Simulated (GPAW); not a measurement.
**Al2SeTe monolayer: simulated STM images**

Wanted: filled- and empty-state images of Al2SeTe monolayer, with its work function.

Program: GPAW 26.7.0. Level of theory: GPAW, PAW setups; layer in a repeated cell with vacuum, relaxation of atoms and in-plane cell, in the first sound run; inputs show where later runs differ. Results are calculated unless marked as measured.

## (1) The structure

The cell holds 4 atoms: 1 Te, 2 Al and 1 Se. Cell: a = 3.947 Å, b = 3.947 Å, c = 20.585 Å, α = 90.0°, β = 90.0°, γ = 120.0°. Vacuum lies along c.

## (2) Relaxing the atoms

Forces are removed first; all later runs use this geometry.

Input file run.py:

```python
import json
import numpy as np
from ase import Atoms
from ase.filters import FrechetCellFilter
from ase.optimize import BFGS
from gpaw import GPAW, PW

slab = Atoms(
    ['Te', 'Al', 'Al', 'Se'],
    positions=[
        [-0.00000, 2.27869, 8.00000],
        [0.00000, 0.00000, 9.29305],
        [0.00000, 0.00000, 11.71305],
        [-0.00000, 2.27869, 12.58552]],
    cell=[[3.9468, 0.0, 0.0], [-1.9734, 3.41803, 0.0], [0.0, 0.0, 20.5855]],
    pbc=[True, True, True])

slab.calc = GPAW(mode=PW(600), xc='PBE', kpts={'size': (9, 9, 1), 'gamma': True},
                 occupations={'name': 'fermi-dirac', 'width': 0.05}, nbands='200%',
                 convergence={'density': 1e-05}, maxiter=200,
                 symmetry={'tolerance': 1e-3}, txt='slab.txt')
result = {}
# The in-plane cell is free; stress needs a cell that repeats along all three vectors
path = []
opt = BFGS(FrechetCellFilter(slab, mask=[1, 1, 0, 0, 0, 1]), maxstep=0.2)
opt.attach(lambda: path.append((slab.get_potential_energy(), slab.positions.tolist(), slab.get_forces().tolist())))
result['relaxed'] = bool(opt.run(fmax=0.02, steps=45))
result['path'] = path
result['cell'] = slab.cell.tolist()
print('in-plane lattice', slab.cell.cellpar().round(4)[[0, 1, 5]])
energy = slab.get_potential_energy()
fermi = slab.calc.get_fermi_level()
v = slab.calc.get_electrostatic_potential().mean((0, 1)) - fermi
n = slab.calc.get_pseudo_density().mean((0, 1))
L = slab.cell[2, 2]
z = np.arange(len(v)) * L / len(v)
low, high = slab.positions[:, 2].min(), slab.positions[:, 2].max()
below, above = np.interp([low - 5.8, high + 5.8], z, v)
slopes = [np.interp(x, z, np.gradient(v, z)) for x in (low - 5.8, high + 5.8)]
eps = np.array([[slab.calc.get_eigenvalues(k, s) for k in range(len(slab.calc.get_ibz_k_points()))]
                for s in range(slab.calc.get_number_of_spins())]) - fermi
top, bottom = eps[eps < 0].max(), eps[eps > 0].min()
dipole = slab.get_dipole_moment()[2]
print(f'energy {energy:.4f} eV, Fermi level {fermi:.4f} eV, dipole {dipole:.5f} e A')
print(f'potential 5.8 A off the faces, from the Fermi level: lower {below:.4f} eV, upper {above:.4f} eV')
print(f'slope of the potential there: lower {slopes[0]:.5f}, upper {slopes[1]:.5f} eV/A')
print(f'nearest levels on the mesh: {top:.4f} and {bottom:.4f} eV')
print('magnetic moment', round(slab.get_magnetic_moment(), 3))
result.update(energy=energy, fermi=fermi, dipole=dipole, below=below, above=above, slopes=slopes, edges=[top, bottom],
              z=z.tolist(), v=v.tolist(), n=n.tolist(), positions=slab.positions.tolist(),
              forces=slab.get_forces(apply_constraint=False).tolist(), moments=slab.get_magnetic_moments().tolist())
json.dump(result, open('result.json', 'w'))
```

The run is started by

```sh
OMP_NUM_THREADS=1 OPENBLAS_NUM_THREADS=1 python run.py
```

The log of the run:

```text
Step          Energy          fmax
BFGS:    0      -15.982107        1.252400
BFGS:    1      -16.022843        1.128536
BFGS:    2      -16.191810        0.358892
BFGS:    3      -16.197084        0.319532
BFGS:    4      -16.207458        0.240810
BFGS:    5      -16.215758        0.232818
BFGS:    6      -16.221203        0.187864
BFGS:    7      -16.224170        0.234209
BFGS:    8      -16.227502        0.207126
BFGS:    9      -16.230337        0.124237
BFGS:   10      -16.231720        0.088046
BFGS:   11      -16.232049        0.050495
BFGS:   12      -16.232123        0.022306
BFGS:   13      -16.232146        0.006695
in-plane lattice [  3.9498   3.9498 120.    ]
energy -16.2321 eV, Fermi level -0.8948 eV, dipole -0.02021 e A
potential 5.8 A off the faces, from the Fermi level: lower 4.5450 eV, upper 4.5965 eV
slope of the potential there: lower -0.01300, upper -0.01303 eV/A
nearest levels on the mesh: -0.8349 and 0.8848 eV
magnetic moment 0.0
```

It took 8.6 min on 1 thread of Arm Neoverse V1, shared host; peak memory 0.46 GiB.

This step gave:

```yaml
dipole_along_the_normal: -0.02021 e·Å
levels_nearest_the_fermi_level_on_the_mesh: -0.8349, 0.8848 eV from the Fermi level
```

Electrostatic potential energy of an electron (without an applied field's), less the Fermi level, planar mean against z:

| z (Å) | electrostatic potential energy of an electron (without an applied field's), less the Fermi level, planar mean (eV) |
| --- | --- |
| 0.0 | 4.57 |
| 0.5 | 4.56 |
| 1.0 | 4.56 |
| 1.5 | 4.55 |
| 2.0 | 4.55 |
| 2.5 | 4.54 |
| 3.0 | 4.53 |
| 3.5 | 4.53 |
| 4.0 | 4.52 |
| 4.5 | 4.51 |
| 5.0 | 4.49 |
| 5.5 | 4.42 |
| 6.0 | 4.16 |
| 6.5 | 3.14 |
| 7.0 | -0.739 |
| 7.5 | -11.4 |
| 8.0 | -15.2 |
| 8.5 | -7.05 |
| 9.0 | -7.57 |
| 9.5 | -4.97 |
| 10.0 | 0.506 |
| 10.5 | 2.17 |
| 11.0 | -0.153 |
| 11.5 | -6.12 |
| 12.0 | -8.26 |
| 12.5 | -11.1 |
| 13.0 | -12.8 |
| 13.5 | -1.03 |
| 14.0 | 3.30 |
| 14.5 | 4.34 |
| 15.0 | 4.57 |
| 15.5 | 4.62 |
| 16.0 | 4.63 |
| 16.5 | 4.62 |
| 17.0 | 4.62 |
| 17.5 | 4.61 |
| 18.0 | 4.60 |
| 18.5 | 4.60 |
| 19.0 | 4.59 |
| 19.5 | 4.59 |
| 20.0 | 4.58 |

The pseudo valence density, planar mean oscillates, so the rows of the table below give means over windows of 0.5 Å about each position, cut where the curve ends. Its maxima inside the range that stand out by 2 % of the span (Å: e/Å³): 7.38: 0.243, 8.41: 0.320, 12.35: 0.349, 13.21: 0.287. Its minima: 7.72: 0.115, 10.46: 0.0869, 12.87: 0.179.

Table of pseudo valence density, planar mean by z; means over each step:

| z (Å) | pseudo valence density, planar mean (e/Å³) |
| --- | --- |
| 3.5 | 1.5e-5 |
| 4.0 | 6.0e-5 |
| 4.5 | 2.4e-4 |
| 5.0 | 9.8e-4 |
| 5.5 | 0.00402 |
| 6.0 | 0.0163 |
| 6.5 | 0.0614 |
| 7.0 | 0.175 |
| 7.5 | 0.193 |
| 8.0 | 0.188 |
| 8.5 | 0.294 |
| 9.0 | 0.166 |
| 9.5 | 0.102 |
| 10.0 | 0.0936 |
| 10.5 | 0.0880 |
| 11.0 | 0.0971 |
| 11.5 | 0.116 |
| 12.0 | 0.227 |
| 12.5 | 0.307 |
| 13.0 | 0.232 |
| 13.5 | 0.210 |
| 14.0 | 0.0699 |
| 14.5 | 0.0167 |
| 15.0 | 0.00379 |
| 15.5 | 8.9e-4 |
| 16.0 | 2.1e-4 |
| 16.5 | 5.2e-5 |
| 17.0 | 1.3e-5 |

The relaxation lowered the energy of the cell by 0.250 eV (energies extrapolated to zero smearing; the optimiser's log prints free energies). The largest force left on a free atom is 0.0067 eV/Å.

## (3) Plane waves, PBE

The work function is the vacuum plateau of the electrostatic potential less the Fermi level; a dipole layer lets the two faces have plateaus of their own.

This step: GPAW, PAW setups; slab in vacuum (GPAW 26.7.0).

The cell differs from the one that the last finished run ended in (c 20.585 → 21.026 Å).

Input file run.py:

```python
import json
import numpy as np
from ase import Atoms
from ase.dft.stm import STM
from gpaw import GPAW, PW

slab = Atoms(
    ['Te', 'Al', 'Al', 'Se'],
    positions=[
        [-0.00000, 2.28042, 8.00000],
        [0.00000, -0.00000, 9.35798],
        [-0.00000, -0.00000, 11.93686],
        [-0.00000, 2.28042, 13.02598]],
    cell=[[3.9498, -0.0, 0.0], [-1.9749, 3.42063, 0.0], [0.0, 0.0, 21.026]],
    pbc=[True, True, False])

slab.calc = GPAW(mode=PW(400), xc='PBE', kpts={'size': (9, 9, 1), 'gamma': True},
                 occupations={'name': 'fermi-dirac', 'width': 0.05}, nbands='200%',
                 convergence={'density': 1e-05}, maxiter=200,
                 poissonsolver={'dipolelayer': 'xy'},
                 symmetry={'tolerance': 1e-3}, txt='slab.txt')
result = {}
energy = slab.get_potential_energy()
fermi = slab.calc.get_fermi_level()
v = slab.calc.get_electrostatic_potential().mean((0, 1)) - fermi
n = slab.calc.get_pseudo_density().mean((0, 1))
L = slab.cell[2, 2]
z = np.arange(len(v)) * L / len(v)
low, high = slab.positions[:, 2].min(), slab.positions[:, 2].max()
below, above = np.interp([low - 5.8, high + 5.8], z, v)
slopes = [np.interp(x, z, np.gradient(v, z)) for x in (low - 5.8, high + 5.8)]
eps = np.array([[slab.calc.get_eigenvalues(k, s) for k in range(len(slab.calc.get_ibz_k_points()))]
                for s in range(slab.calc.get_number_of_spins())]) - fermi
top, bottom = eps[eps < 0].max(), eps[eps > 0].min()
dipole = slab.get_dipole_moment()[2]
print(f'energy {energy:.4f} eV, Fermi level {fermi:.4f} eV, dipole {dipole:.5f} e A')
print(f'potential 5.8 A off the faces, from the Fermi level: lower {below:.4f} eV, upper {above:.4f} eV')
print(f'slope of the potential there: lower {slopes[0]:.5f}, upper {slopes[1]:.5f} eV/A')
print(f'nearest levels on the mesh: {top:.4f} and {bottom:.4f} eV')
print('magnetic moment', round(slab.get_magnetic_moment(), 3))
result.update(energy=energy, fermi=fermi, dipole=dipole, below=below, above=above, slopes=slopes, edges=[top, bottom],
              z=z.tolist(), v=v.tolist(), n=n.tolist(), positions=slab.positions.tolist(),
              forces=slab.get_forces(apply_constraint=False).tolist(), moments=slab.get_magnetic_moments().tolist())

# Images need the states of the whole zone, up to time reversal
slab.calc = slab.calc.fixed_density(symmetry={'point_group': False}, txt='states.txt', nbands='320%',
                                    convergence={'bands': 'CBM+2.3'})
stm = STM(slab)
result['stm'] = []
for bias in [-1.5, 2.0]:
    height = high + 3.0
    current = stm.get_averaged_current(bias, height)
    x, y, h = stm.scan(bias, current)
    i, f = divmod(height / L * stm.ldos.shape[2], 1)
    I = abs((1 - f) * stm.ldos[:, :, int(i)] + f * stm.ldos[:, :, int(i) + 1])
    print(f'bias {bias} V: mean current at 3.0 A {current:.4e}, corrugation {np.ptp(h):.4f} A')
    result['stm'].append(dict(bias=bias, current=current, h=(h - high).tolist(), I=I.tolist()))
json.dump(result, open('result.json', 'w'))
```

The log of the run:

```text
energy -16.2110 eV, Fermi level -0.9709 eV, dipole -0.01346 e A
potential 5.8 A off the faces, from the Fermi level: lower 4.4820 eV, upper 4.6592 eV
slope of the potential there: lower 0.00000, upper -0.00002 eV/A
nearest levels on the mesh: -0.8390 and 0.8845 eV
magnetic moment 0.0
bias -1.5 V: mean current at 3.0 A 4.8614e-05, corrugation 0.5823 A
bias 2.0 V: mean current at 3.0 A 1.0860e-04, corrugation 0.2345 A
```

Elapsed: 89 s, on 1 thread; peak memory 0.4 GiB.

Numbers from this step:

- dipole along the normal: -0.01346 e·Å
- levels nearest the Fermi level on the mesh: -0.8390, 0.8845 eV from the Fermi level
- upper work function: 4.659 eV
- lower work function: 4.482 eV
- corrugation -1.5: 0.5823 Å
- corrugation 2: 0.2345 Å
- upper ionisation energy: 5.498 eV

Electrostatic potential energy of an electron (without an applied field's), less the Fermi level, planar mean against z:

| z (Å) | electrostatic potential energy of an electron (without an applied field's), less the Fermi level, planar mean (eV) |
| --- | --- |
| 0 | 4.57 |
| 1 | 4.48 |
| 2 | 4.48 |
| 3 | 4.48 |
| 4 | 4.48 |
| 5 | 4.47 |
| 6 | 4.28 |
| 7 | 1.25 |
| 8 | -16.4 |
| 9 | -6.72 |
| 10 | -1.12 |
| 11 | 1.15 |
| 12 | -8.44 |
| 13 | -15.1 |
| 14 | 2.33 |
| 15 | 4.54 |
| 16 | 4.65 |
| 17 | 4.66 |
| 18 | 4.66 |
| 19 | 4.66 |
| 20 | 4.66 |

The pseudo valence density, planar mean oscillates, so the rows of the table below give means over windows of 0.5 Å about each position, cut where the curve ends. Its maxima inside the range that stand out by 2 % of the span (Å: e/Å³): 7.51: 0.247, 8.58: 0.320, 12.66: 0.350, 13.52: 0.271. Its minima: 7.94: 0.107, 10.73: 0.0872, 13.09: 0.183.

The pseudo valence density, planar mean by z; means over each step:

| z (Å) | pseudo valence density, planar mean (e/Å³) |
| --- | --- |
| 3.5 | 9.6e-6 |
| 4.0 | 3.7e-5 |
| 4.5 | 1.5e-4 |
| 5.0 | 6.2e-4 |
| 5.5 | 0.00242 |
| 6.0 | 0.00988 |
| 6.5 | 0.0397 |
| 7.0 | 0.127 |
| 7.5 | 0.216 |
| 8.0 | 0.155 |
| 8.5 | 0.282 |
| 9.0 | 0.220 |
| 9.5 | 0.111 |
| 10.0 | 0.0976 |
| 10.5 | 0.0886 |
| 11.0 | 0.0924 |
| 11.5 | 0.107 |
| 12.0 | 0.169 |
| 12.5 | 0.311 |
| 13.0 | 0.240 |
| 13.5 | 0.246 |
| 14.0 | 0.110 |
| 14.5 | 0.0298 |
| 15.0 | 0.00689 |
| 15.5 | 0.00151 |
| 16.0 | 3.7e-4 |
| 16.5 | 8.8e-5 |
| 17.0 | 2.0e-5 |

Tip height over the top atom over a1 and a2. Sample bias -1.5 V, constant current at the mean current 3.0 Å over the top atom.

Ten even steps from '_' (2.67 Å) to '@' (3.25 Å):
```
__..::--==++****########****++==--::..__
..::--==++**####%%%%%%####**++==--::..__
::--==++**##%%%%@@@@%%%%##**++==--::....
::==++**##%%@@@@@@@@@@%%##**++==::::..::
==++**##%%@@@@@@@@@@@@%%##**++==::::::::
++**##%%@@@@@@@@@@@@@@%%##**++--::::::--
++**##%%@@@@@@@@@@@@%%##**++==--::::--==
**##%%@@@@@@@@@@@@@@%%##**==--::::::--==
**##%%@@@@@@@@@@@@%%##**++==::::::::==++
**##%%%%@@@@@@%%%%##**++==::::..::::==++
**####%%%%%%%%####**++==--::....::--==++
****##########****++==--::......::--==++
++************++====::::..____..::::====
++++++++++++++==--::::....__....::::--==
============----::::............::::----
::------::::::::::::::::::::::::::::::::
::::::::::::::::::::::----::::::::::::::
..........::::----==========----::::....
______..::::--====++++++++====--::::..__
____..::::==++++**********++++==::::..__
```
Columns: a1 from 0 to 0.95; rows upwards: a2 from 0 to 0.95.

Local density of states summed over the bias window over a1 and a2. Sample bias -1.5 V, constant height 3.0 Å over the top atom.

Ten even steps from '_' (0.27 × 1e-4 arbitrary) to '@' (1.00 × 1e-4 arbitrary):
```
______....::--====++++====--::....______
____..::::--==++******++==--::::..______
__..::--==++**########**++==--::..______
....::==++**##%%%%%%##**++==::....______
..::--++**##%%@@@@%%##**++--::....____..
::--==**##%%@@@@@@%%##**==--::..______..
::==++##%%@@@@@@@@%%##++==::....____....
--==**##%%@@@@@@%%##**==--::..______..::
--++**##%%%%%%%%##**++--::....____....::
--++**##########**++--::....______....::
--==++********++==--::....________....::
--====++++++====--::....__________....::
::----====----::::....____________....::
::::::--::::::......______________......
....::::........____________________....
............__________________________..
__________________............__________
______________..................________
__________......::::::::::::......______
________....::::----------::::....______
```
Columns: a1 from 0 to 0.95; rows upwards: a2 from 0 to 0.95.

Tip height over the top atom over a1 and a2. Sample bias 2 V, constant current at the mean current 3.0 Å over the top atom.

Values in Å, 12 rows by 16 columns, each cell a mean:
```
2.91 2.92 2.95 2.98 3.01 3.03 3.05 3.05 3.05 3.04 3.02 3.00 2.97 2.94 2.92 2.90
2.93 2.96 2.99 3.02 3.05 3.07 3.09 3.09 3.08 3.06 3.03 3.01 2.97 2.94 2.92 2.92
2.96 3.00 3.03 3.06 3.09 3.11 3.12 3.11 3.09 3.06 3.03 3.00 2.96 2.94 2.93 2.94
3.00 3.03 3.06 3.09 3.12 3.13 3.13 3.12 3.08 3.05 3.02 2.99 2.96 2.94 2.94 2.96
3.02 3.05 3.08 3.11 3.12 3.13 3.12 3.09 3.06 3.03 3.00 2.97 2.95 2.94 2.96 2.98
3.03 3.05 3.08 3.10 3.11 3.10 3.08 3.06 3.03 3.00 2.97 2.95 2.94 2.95 2.97 3.00
3.02 3.04 3.06 3.06 3.06 3.05 3.04 3.02 2.99 2.96 2.94 2.93 2.93 2.95 2.97 3.00
3.00 3.02 3.02 3.03 3.02 3.01 3.00 2.98 2.95 2.94 2.93 2.92 2.93 2.95 2.97 2.99
2.98 2.98 2.98 2.98 2.98 2.97 2.96 2.95 2.94 2.93 2.93 2.93 2.94 2.94 2.96 2.97
2.94 2.94 2.94 2.94 2.94 2.94 2.94 2.95 2.95 2.95 2.95 2.95 2.94 2.94 2.94 2.94
2.91 2.91 2.92 2.92 2.94 2.95 2.96 2.97 2.98 2.98 2.97 2.97 2.95 2.94 2.93 2.92
2.90 2.90 2.92 2.94 2.96 2.98 3.00 3.01 3.02 3.01 3.00 2.99 2.96 2.94 2.92 2.90
```
Columns: a1 from 0 to 0.95; rows upwards: a2 from 0 to 0.95.

Local density of states summed over the bias window over a1 and a2. Sample bias 2 V, constant height 3.0 Å over the top atom.

Ten even steps from '0' (0.91 × 1e-4 arbitrary) to '9' (1.43 × 1e-4 arbitrary):
```
00012344555544321000
00123456666654321000
01234567777654321000
12345788888754321000
23457899998754321111
24568999998654211111
34678999987643211112
45678999876542211122
45678998765432111123
45678887654321111123
45667766543211001123
44555554432110001123
34444443221100001122
23333322211000001122
22222211111000011111
11111111111111111111
00000111111111111110
00000111222222211100
00000112233332211000
00001223444443221000
```
Columns: a1 from 0 to 0.95; rows upwards: a2 from 0 to 0.95.

The layer is gapped, so the Fermi level lies somewhere inside the gap, set by smearing and numerics, and these work functions are no property of the material; the band edges below the vacuum level are. The potential is flat to 2.1e-5 eV/Å where it is read, so the vacuum is wide enough.

## (4) A changed run

One more run, with changed settings.

run.py, as its differences from that of step 3:

```diff
@@ -3,3 +3,2 @@
 from ase import Atoms
-from ase.dft.stm import STM
 from gpaw import GPAW, PW
@@ -16,5 +15,5 @@
 
-slab.calc = GPAW(mode=PW(400), xc='PBE', kpts={'size': (9, 9, 1), 'gamma': True},
+slab.calc = GPAW(mode=PW(60), xc='PBE', kpts={'size': (9, 9, 1), 'gamma': True},
                  occupations={'name': 'fermi-dirac', 'width': 0.05}, nbands='200%',
-                 convergence={'density': 1e-05}, maxiter=200,
+                 convergence={'density': 1e-05}, maxiter=100,
                  poissonsolver={'dipolelayer': 'xy'},
@@ -43,16 +42,2 @@
               forces=slab.get_forces(apply_constraint=False).tolist(), moments=slab.get_magnetic_moments().tolist())
-
-# Images need the states of the whole zone, up to time reversal
-slab.calc = slab.calc.fixed_density(symmetry={'point_group': False}, txt='states.txt', nbands='320%',
-                                    convergence={'bands': 'CBM+2.3'})
-stm = STM(slab)
-result['stm'] = []
-for bias in [-1.5, 2.0]:
-    height = high + 3.0
-    current = stm.get_averaged_current(bias, height)
-    x, y, h = stm.scan(bias, current)
-    i, f = divmod(height / L * stm.ldos.shape[2], 1)
-    I = abs((1 - f) * stm.ldos[:, :, int(i)] + f * stm.ldos[:, :, int(i) + 1])
-    print(f'bias {bias} V: mean current at 3.0 A {current:.4e}, corrugation {np.ptp(h):.4f} A')
-    result['stm'].append(dict(bias=bias, current=current, h=(h - high).tolist(), I=I.tolist()))
 json.dump(result, open('result.json', 'w'))
```

The log of the run:

```text
energy -14.6213 eV, Fermi level -0.9088 eV, dipole -0.01005 e A
potential 5.8 A off the faces, from the Fermi level: lower 4.5678 eV, upper 4.6341 eV
slope of the potential there: lower -0.00978, upper 0.00457 eV/A
nearest levels on the mesh: -0.8425 and 0.8994 eV
magnetic moment 0.0
```

Run time: 4.1 s. Hardware: 1 thread; peak memory 0.12 GiB.

The run finished. A setting was moved off its sound value on purpose, so it serves as a test and not as the result.

The fault put into the input: a cutoff far too low (ecut = 60).

Side by side:

| quantity | this run | sound run | difference |
| --- | --- | --- | --- |
| dipole along the normal (e·Å) | -0.010050 | -0.013460 | 0.00341 |
| upper work function (eV) | 4.6341 | 4.6592 | -0.0251 |
| lower work function (eV) | 4.5678 | 4.4820 | 0.0858 |
| upper ionisation energy (eV) | 5.4766 | 5.4982 | -0.0217 |

One result that differs is the lower work function, 4.57 eV against 4.48 eV.

## (5) Results

```json
{
  "work function, upper and lower face (Fermi level placed in the gap by the smearing)": "4.659 and 4.482 eV",
  "ionisation energy from the upper face (highest filled level on the mesh)": "5.50 eV",
  "electron affinity from the upper face (lowest empty Kohn-Sham level on the mesh)": "3.77 eV",
  "dipole along the normal": "-0.0135 e Å",
  "corrugation at -1.5 V": "0.582 Å",
  "corrugation at 2 V": "0.235 Å"
}
```

**Reading.** The corrugation at constant current is largest at -1.5 V, where the tip height varies by 0.58 Å over the cell. Negative sample bias images filled states, positive bias empty ones. The two faces differ by 0.18 eV, the step that the slab's dipole makes (e p/(ε0 A) gives 0.18 eV), so the dipole layer is needed. The levels nearest the Fermi level on the mesh lie 1.72 eV apart, so the slab is gapped there: the smearing puts the Fermi level inside the gap, and from either face the ionisation energy is the work function plus 0.84 eV. Both are Kohn-Sham levels on the mesh, and semilocal gaps are too small, so the affinity tends to come out too large and the ionisation energy too small. The images are of Tersoff-Hamann type: an s-wave tip, no tip-sample forces, heights closer than in a microscope. With elements this heavy, spin-orbit coupling can move band edges by tenths of an eV. The relaxation of atoms and cell ran in a fully periodic cell without the dipole layer, so the atoms of this polar layer felt a small spurious field. Biases count from a Fermi level whose place in the gap is arbitrary, so only their reach past the band edges has a meaning. The layer's cell and atoms come from the relaxation; spin-orbit coupling and temperature are left out.

[Logs are printed without paths, hosts, clocks, repeated set-up lines and the standing remarks that a program may print on its own settings, such as how far it seeks lower states.]

[Hosts, paths, dates, database ids (printed as entryN), source tags and the programs' standing remarks are cut or masked in the printed files.]
